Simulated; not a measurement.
System: interstitial H in CaMoO4 (I4_1/a) (charge state +1). Calculation: PBE, PAW (plane waves to 420 eV).

Cell of 96 host sites held at the relaxed PBE lattice; the Γ point alone; Fermi-Dirac width 0.01 eV, spin-restricted; finite-size errors left in. No zero-point or tunnelling terms. The charge state is imposed; whether it is stable for some Fermi level was not computed. Sites that were not tried may lie lower.

Image 4 of the converged band (H moves alone to another site (a rearrangement that moves the defect's centre by under 1 Å)), 0.062 eV above the start, with the true forces in eV/Å:

```xyz
97
Lattice="10.569 0.000 0.000 0.000 10.569 0.000 0.000 0.000 11.569" Properties=species:S:1:pos:R:3:forces:R:3 pbc="T T T"
Ca     2.644     2.673    -0.026    0.0006   -0.0011    0.0029
Ca     2.663     7.919    -0.026   -0.0028   -0.0022   -0.0023
Ca     7.934     2.663    -0.002   -0.0029    0.0019    0.0040
Ca     7.942     7.929    -0.001    0.0009   -0.0005    0.0005
Ca     2.648    -0.006     2.681   -0.0115   -0.0580    0.0080
Ca     2.655     5.309     2.850    0.0068    0.0330    0.0019
Ca     7.937     0.008     2.871   -0.0017   -0.0078   -0.0007
Ca     7.939     5.298     2.888   -0.0005    0.0052   -0.0020
Mo    -0.001     0.021    -0.026    0.0026    0.0002   -0.0027
Mo     0.007     5.311     0.005   -0.0023   -0.0023    0.0032
Mo     5.309     0.002    -0.024   -0.0028   -0.0034   -0.0023
Mo     5.298     5.282     0.006    0.0016    0.0065    0.0060
Mo     0.004     2.681     2.887    0.0051   -0.0110    0.0035
Mo     0.022     7.970     2.864   -0.0031   -0.0030    0.0118
Mo     5.284     2.618     2.861   -0.0101   -0.0128   -0.0040
Mo     5.304     7.910     2.884    0.0004   -0.0053    0.0021
O      1.875     3.935     4.801   -0.0017    0.0174    0.0225
O      1.991     9.465     4.888   -0.0767   -0.1965   -0.0441
O      7.147     3.934     4.808    0.0008    0.0011   -0.0001
O      7.199     9.213     4.817   -0.0039    0.0048   -0.0023
O      3.989     1.852     1.893    0.0019   -0.0045    0.0102
O      4.012     7.153     1.905    0.0023    0.0008   -0.0091
O      9.289     1.889     1.934    0.0048   -0.0046    0.0049
O      9.300     7.164     1.933    0.0000    0.0015   -0.0071
O      3.294     1.028     4.907    0.0233   -0.0379   -0.0019
O      3.424     6.666     4.792   -0.0045    0.0013   -0.0135
O      8.680     1.380     4.814    0.0035   -0.0004   -0.0002
O      8.725     6.656     4.811    0.0013   -0.0076   -0.0011
O      1.294     3.441     1.912    0.0017    0.0045    0.0093
O      1.314     8.732     1.887   -0.0055   -0.0098   -0.0092
O      6.573     3.432     1.935    0.0013    0.0048    0.0034
O      6.591     8.701     1.931    0.0001   -0.0038   -0.0042
O      0.797     1.428     3.892    0.0241    0.0157    0.0215
O      0.837     6.759     3.892   -0.0290   -0.0404   -0.0219
O      6.014     1.324     3.843   -0.0063    0.0012    0.0022
O      6.064     6.609     3.849    0.0046    0.0023   -0.0021
O      1.280     0.812     0.939   -0.0014    0.0009    0.0080
O      1.292     6.081     0.985    0.0009   -0.0049   -0.0104
O      6.572     0.789     0.965    0.0009    0.0025    0.0054
O      6.587     6.065     0.961   -0.0029   -0.0056   -0.0052
O      4.447     3.804     3.908   -0.0234   -0.0272    0.0208
O      4.529     9.174     3.877    0.0166    0.0211   -0.0201
O      9.815     3.981     3.851    0.0083   -0.0057    0.0027
O      9.853     9.267     3.839   -0.0146   -0.0048   -0.0050
O      4.014     4.509     0.987    0.0039   -0.0026    0.0015
O      4.027     9.779     0.939   -0.0010    0.0009   -0.0038
O      9.288     4.527     0.962    0.0012   -0.0013    0.0015
O      9.303     9.806     0.962   -0.0033    0.0029   -0.0044
Ca    -0.083     0.011     5.794    0.0101   -0.0410   -0.0209
Ca    -0.004     5.327     5.781   -0.0094    0.0375    0.0124
Ca     5.397    -0.021     5.809    0.0188   -0.0463    0.0152
Ca     5.307     5.291     5.770   -0.0025    0.0266   -0.0132
Ca    -0.014     2.681     8.710   -0.0169    0.0056    0.0138
Ca     0.018     7.954     8.683    0.0070   -0.0016   -0.0090
Ca     5.297     2.635     8.693    0.0106   -0.0053    0.0138
Ca     5.310     7.915     8.698   -0.0131    0.0010   -0.0153
Mo     2.591     2.617     5.733   -0.0303    0.0488    0.0064
Mo     2.695     7.987     5.741   -0.0312   -0.0017    0.0042
Mo     7.924     2.667     5.796    0.0011   -0.0026   -0.0018
Mo     7.952     7.925     5.798   -0.0030   -0.0013    0.0053
Mo     2.656     0.011     8.722    0.0051    0.0000   -0.0011
Mo     2.651     5.297     8.680   -0.0059   -0.0001    0.0051
Mo     7.941     0.012     8.691    0.0067    0.0017    0.0014
Mo     7.935     5.296     8.651   -0.0050    0.0009   -0.0070
O      4.516     1.276    10.577    0.0005    0.0006    0.0007
O      4.521     6.550    10.586   -0.0009    0.0002   -0.0027
O      9.782     1.309    10.588    0.0022   -0.0034    0.0021
O      9.815     6.601    10.607    0.0012    0.0009   -0.0026
O      1.364     4.565     7.684    0.0042   -0.0205   -0.0061
O      1.372     9.855     7.720   -0.0009    0.0135   -0.0083
O      6.642     4.513     7.691    0.0004    0.0041    0.0007
O      6.670     9.792     7.714    0.0043    0.0004    0.0035
O      0.784     4.041    10.586    0.0011   -0.0027   -0.0005
O      0.791     9.318    10.574   -0.0007   -0.0009   -0.0021
O      6.059     3.990    10.608    0.0008   -0.0038   -0.0021
O      6.095     9.286    10.588   -0.0022    0.0047   -0.0006
O      3.936     0.750     7.725   -0.0021    0.0215   -0.0024
O      3.943     6.014     7.685    0.0067   -0.0094   -0.0011
O      9.212     0.800     7.711    0.0030   -0.0043   -0.0009
O      9.228     6.079     7.691   -0.0107   -0.0055    0.0053
O      3.415     3.981     9.622    0.0002    0.0023   -0.0058
O      3.433     9.268     9.659   -0.0050    0.0056   -0.0001
O      8.702     4.019     9.634    0.0024   -0.0048    0.0032
O      8.728     9.303     9.657    0.0049   -0.0024    0.0000
O      3.896     3.325     6.672   -0.0115    0.0052   -0.0144
O      3.979     8.656     6.755    0.0042    0.0220   -0.0031
O      9.220     3.441     6.750   -0.0008   -0.0047   -0.0018
O      9.242     8.709     6.758   -0.0069   -0.0050   -0.0018
O      1.874     1.324     9.656    0.0042   -0.0045   -0.0031
O      1.890     6.608     9.627   -0.0003   -0.0049    0.0015
O      7.151     1.292     9.655    0.0013    0.0027   -0.0025
O      7.171     6.573     9.634   -0.0061    0.0039    0.0027
O      1.332     1.950     6.752    0.0135    0.0116   -0.0085
O      1.396     7.254     6.694   -0.0223   -0.0322    0.0323
O      6.633     1.882     6.755   -0.0039    0.0011   -0.0004
O      6.654     7.152     6.752    0.0077    0.0031   -0.0016
H      2.717     0.136     5.058    0.1619    0.3179    0.0328
```
